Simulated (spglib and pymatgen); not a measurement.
Space group P-3m1 (No. 164); a = b = 4.526 Å, c = 4.980 Å, α = β = 90.00°, γ = 120.00°

| atom | site | symmetry | x | y | z |
|---|---|---|---|---|---|
| Ba | 1a | -3m. | 0.0000 | 0.0000 | 0.0000 |
| Ga | 2d | 3m. | 0.3333 | 0.6667 | 0.4688 |
| H | 2d | 3m. | 0.3333 | 0.6667 | 0.1329 |

Task: Generate every atomic position in the conventional cell.

Result: 5 atoms, in fractional coordinates:

| atom | x | y | z |
|---|---|---|---|
| Ba | 0.0000 | 0.0000 | 0.0000 |
| Ga | 0.3333 | 0.6667 | 0.4688 |
| Ga | 0.6667 | 0.3333 | 0.5312 |
| H | 0.3333 | 0.6667 | 0.1329 |
| H | 0.6667 | 0.3333 | 0.8671 |

The structure is the DFT-relaxed one (GGA, GGA+U or r2SCAN) of Materials Project entry mp-1206799. (spglib and pymatgen; tolerance 0.01 Å.)
